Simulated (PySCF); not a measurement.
Gas-phase reaction: 2 InH3 + 3 InCl + 3 F2 → 2 InF3 + 3 InH2Cl

Energies from PySCF, thermal terms from the rigid-rotor harmonic-oscillator model, ideal gas at 1 bar. † marks an energy on the PBE0/def2-TZVP geometry and frequencies. CCSD(T) freezes the core. All species are closed-shell singlets. In: scalar-relativistic def2 core potential, no spin-orbit coupling. InH3, InH2Cl: computed as isolated molecules; such fragments, hydroxides, amides, oligomers or adducts are transient or little studied in the gas. CCSD(T) isn't extrapolated to the basis-set limit; its ΔH°(298 K) is -1613.8 kJ in def2-SVP and -1640.1 kJ in def2-TZVPP. The harmonic model lacks anharmonicity and excited electronic states, which grow with temperature; levels with a mode under 35 cm⁻¹ are left out.

ΔH° and ΔS° at 298 K: CCSD(T)/def2-SVP† -1614 kJ, -360 J/K; CCSD(T)/def2-TZVPP† -1640 kJ, -360 J/K; M06-2X/def2-TZVP† -1731 kJ, -360 J/K.

Question: With the heat capacities included, give log10 K (1 bar) at 600, 1000, 1200, 1600, 1800 K from CCSD(T)/def2-SVP†, CCSD(T)/def2-TZVPP†, M06-2X/def2-TZVP†.

Answer: 
```
T (K)  CCSD(T)/def2-SVP†  CCSD(T)/def2-TZVPP†  M06-2X/def2-TZVP†
-----  -----------------  -------------------  -----------------
600                121.9                124.2              132.0
1000                66.0                 67.4               72.1
1200                52.2                 53.3               57.2
1600                34.9                 35.7               38.7
1800                29.2                 29.9               32.5
```
